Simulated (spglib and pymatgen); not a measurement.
# ZnPPt5: a form to analyse

A powder of ZnPPt$_{5}$ is tetragonal.

Simulated powder pattern, Cu Kα, λ = 1.54184 Å (kinematic, ideal powder, no thermal factors, no anomalous dispersion; the 18 strongest lines at most, above 1 %, up to 2θ = 90°):

```json
[
 {"2θ (°)": "22.85", "I/Imax (%)": "6.0"},
 {"2θ (°)": "25.66", "I/Imax (%)": "14"},
 {"2θ (°)": "32.53", "I/Imax (%)": "24"},
 {"2θ (°)": "35.07", "I/Imax (%)": "32"},
 {"2θ (°)": "38.91", "I/Imax (%)": "20"},
 {"2θ (°)": "41.89", "I/Imax (%)": "100"},
 {"2θ (°)": "46.67", "I/Imax (%)": "45"},
 {"2θ (°)": "51.60", "I/Imax (%)": "5.5"},
 {"2θ (°)": "52.73", "I/Imax (%)": "6.6"},
 {"2θ (°)": "54.02", "I/Imax (%)": "7.6"},
 {"2θ (°)": "62.34", "I/Imax (%)": "20"},
 {"2θ (°)": "68.14", "I/Imax (%)": "15"},
 {"2θ (°)": "73.04", "I/Imax (%)": "10"},
 {"2θ (°)": "76.89", "I/Imax (%)": "18"},
 {"2θ (°)": "77.56", "I/Imax (%)": "4.4"},
 {"2θ (°)": "79.00", "I/Imax (%)": "6.4"},
 {"2θ (°)": "81.35", "I/Imax (%)": "9.7"},
 {"2θ (°)": "83.29", "I/Imax (%)": "29"}
]
```

**Question.** Assign Miller indices and find the cell.

**Answer.** Centring P, a = 3.8923 Å, b = 3.8923 Å, c = 6.9438 Å, α = 90.00°, β = 90.00°, γ = 90.00°. Lines: 22.85° (100), 25.66° (002), 32.53° (110), 35.07° (111), 38.91° (003), 41.89° (112), 46.67° (200), 51.60° (113), 52.73° (004), 54.02° (202), 62.34° (203), 68.14° (220), 73.04° (204), 76.89° (115), 77.56° (310), 79.00° (311), 81.35° (223), 83.29° (312). The structure behind the pattern has space group P4/mmm (No. 123); the lines alone need not fix it.

The structure is the DFT-relaxed one (GGA, GGA+U or r2SCAN) of Materials Project entry mp-1025272. By spglib and pymatgen, symprec 0.01 Å.
